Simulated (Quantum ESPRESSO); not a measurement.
**A self-consistent single point of AuZn (P1, 2 atoms in the cell) with Quantum ESPRESSO**

Method of the run: PBE, PSlibrary ultrasoft (PBE) pseudopotentials (plane waves; Quantum ESPRESSO 7.5).

The input file:

```fortran
&control
  calculation = 'scf',
  prefix = 'pwscf',
  outdir = './tmp/',
  pseudo_dir = './',
  tprnfor = .true.,
  tstress = .true.,
/
&system
  ibrav = 0,
  nat = 2,
  ntyp = 2,
  ecutwfc = 50,
  ecutrho = 450,
  occupations = 'smearing',
  smearing = 'gaussian',
  degauss = 0.0147,
/
&electrons
  conv_thr = 1e-10,
/
ATOMIC_SPECIES
Zn    65.3800  Zn.pbe-dn-rrkjus_psl.1.0.0.UPF
Au   196.9666  Au.pbe-n-rrkjus_psl.1.0.0.UPF
ATOMIC_POSITIONS crystal
Zn    0.4868120000    0.4968190000    0.4961740000
Au    0.0131880000    0.0031810000    0.0038260000
K_POINTS automatic
8 8 8  0 0 0
CELL_PARAMETERS angstrom
   3.1500000000     0.0000000000     0.0000000000
   0.0000000000     3.1500000000     0.0000000000
   0.0000000000     0.0000000000     3.1500000000
```

Log, with long lists cut:

```
     file Zn.pbe-dn-rrkjus_psl.1.0.0.UPF: wavefunction(s)  3D renormalized
     G-vector sticks info
     --------------------
     sticks:   dense  smooth     PW     G-vecs:    dense   smooth      PW
     Sum        1265     561    177                33881    10059    1839

     bravais-lattice index     =            0
     lattice parameter (alat)  =       5.9526  a.u.
     unit-cell volume          =     210.9251 (a.u.)^3
     number of atoms/cell      =            2
     number of atomic types    =            2
     number of electrons       =        23.00
     number of Kohn-Sham states=           16
     kinetic-energy cutoff     =      50.0000  Ry
     charge density cutoff     =     450.0000  Ry
     scf convergence threshold =      1.0E-10
     mixing beta               =       0.7000
     number of iterations used =            8  plain     mixing
     Exchange-correlation= PBE
                           (   1   4   3   4   0   0   0)

     crystal axes: (cart. coord. in units of alat)
               a(1) = (   1.000000   0.000000   0.000000 )
               a(2) = (   0.000000   1.000000   0.000000 )
               a(3) = (   0.000000   0.000000   1.000000 )

     reciprocal axes: (cart. coord. in units 2 pi/alat)
               b(1) = (  1.000000  0.000000  0.000000 )
               b(2) = (  0.000000  1.000000  0.000000 )
               b(3) = (  0.000000  0.000000  1.000000 )

     ./Zn.pbe-dn-rrkjus_psl.1.0.0.UPF
     Pseudo is Ultrasoft + core correction, Zval = 12.0
     Using radial grid of 1201 points,  6 beta functions with:
     Q(r) pseudized with 0 coefficients

     ./Au.pbe-n-rrkjus_psl.1.0.0.UPF
     Pseudo is Ultrasoft + core correction, Zval = 11.0
     Using radial grid of 1279 points,  6 beta functions with:
     Q(r) pseudized with 0 coefficients

     atomic species   valence    mass     pseudopotential
     Zn               12.00    65.38000     Zn( 1.00)
     Au               11.00   196.96660     Au( 1.00)

     No symmetry found

   Cartesian axes

     site n.     atom                  positions (alat units)
         1        Zn     tau(   1) = (   0.4868120   0.4968190   0.4961740  )
         2        Au     tau(   2) = (   0.0131880   0.0031810   0.0038260  )

     number of k points=   260  Gaussian smearing, width (Ry)=  0.0147

     Number of k-points >= 100: set verbosity='high' to print them.

     Dense  grid:    33881 G-vectors     FFT dimensions: (  45,  45,  45)

     Smooth grid:    10059 G-vectors     FFT dimensions: (  27,  27,  27)

     Initial potential from superposition of free atoms

     starting charge      22.9963, renormalised to      23.0000

     Self-consistent Calculation

     iteration #  1     ecut=    50.00 Ry     beta= 0.70
     Davidson diagonalization with overlap
     ethr =  1.00E-02,  avg # of iterations =  4.7

     Threshold (ethr) on eigenvalues was too large:
     Diagonalizing with lowered threshold

     Davidson diagonalization with overlap
     ethr =  6.15E-04,  avg # of iterations =  1.9

     total energy              =    -233.68414651 Ry
     estimated scf accuracy    <       0.15743765 Ry

     iteration #  2     ecut=    50.00 Ry     beta= 0.70
     Davidson diagonalization with overlap
     ethr =  6.85E-04,  avg # of iterations =  2.9

     total energy              =    -233.72268603 Ry
     estimated scf accuracy    <       0.18798887 Ry

     iteration #  3     ecut=    50.00 Ry     beta= 0.70
     Davidson diagonalization with overlap
     ethr =  6.85E-04,  avg # of iterations =  2.0

     total energy              =    -233.76095435 Ry
     estimated scf accuracy    <       0.00658892 Ry

   [... 7 blocks of this kind left out ...]

     iteration # 11     ecut=    50.00 Ry     beta= 0.70
     Davidson diagonalization with overlap
     ethr =  5.50E-13,  avg # of iterations =  5.8

     total energy              =    -233.76334232 Ry
     estimated scf accuracy    <          6.5E-10 Ry

     iteration # 12     ecut=    50.00 Ry     beta= 0.70
     Davidson diagonalization with overlap
     ethr =  5.50E-13,  avg # of iterations =  4.4

     End of self-consistent calculation

     Number of k-points >= 100: set verbosity='high' to print the bands.

     the Fermi energy is    14.3833 ev

!    total energy              =    -233.76334232 Ry
     estimated scf accuracy    <          9.6E-11 Ry
     smearing contrib. (-TS)   =      -0.00057873 Ry
     internal energy E=F+TS    =    -233.76276360 Ry

     The total energy is F=E-TS. E is the sum of the following terms:
     one-electron contribution =     -46.01471560 Ry
     hartree contribution      =      53.38635324 Ry
     xc contribution           =     -79.33116770 Ry
     ewald contribution        =    -161.80323353 Ry

     convergence has been achieved in  12 iterations

     Forces acting on atoms (cartesian axes, Ry/au):

     atom    1 type  1   force =     0.01253263    0.00313467    0.00376626
     atom    2 type  2   force =    -0.01253263   -0.00313467   -0.00376626

     Total force =     0.019030     Total SCF correction =     0.000000

          total   stress  (Ry/bohr**3)                   (kbar)     P=       41.96
   0.00027192   0.00001128   0.00001355           40.00        1.66        1.99
   0.00001128   0.00029222   0.00000338            1.66       42.99        0.50
   0.00001355   0.00000338   0.00029165            1.99        0.50       42.90

   JOB DONE.
```

The run converged in 12 iterations.

The starting cell has typed, rounded lattice constants, without a prior relaxation at this level. Its atoms were displaced at random from the sites of space group no. 221. With a pressure of about 4 GPa the cell is away from its equilibrium volume at this level.

Cost on one core of a shared machine: roughly 2 min.
